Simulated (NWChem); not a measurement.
System: C₂H₆O₂Si; SMILES C(O[SiH3])C=O

```xyz
11

O     -0.7800     2.3768     0.0000
C      0.3639     1.9959     0.0000
C      0.8036     0.5431     0.0000
O     -0.2974    -0.3226     0.0000
Si    -0.1533    -1.9818     0.0000
H      1.2222     2.7081     0.0000
H      1.4516     0.3981     0.8838
H      1.4516     0.3981    -0.8838
H     -1.5323    -2.5173     0.0000
H      0.5838    -2.4546     1.2067
H      0.5838    -2.4546    -1.2067
```
Atoms are numbered in this order, from 1.

Program: NWChem. Geometry: optimised at B3LYP/6-31G* (spherical d).

For level PBE/def2-TZVP:

```
Item                         Result
---------------------------  ------
highest occupied level (eV)   -6.04
orbital gap (eV)               3.98
dipole (D)                     3.16
```

Q: Estimate the same quantities for level CAM-B3LYP/def2-TZVP.

A: 
- highest occupied level (eV) = -9.12
- orbital gap (eV) = 9.51
- dipole (D) = 3.51
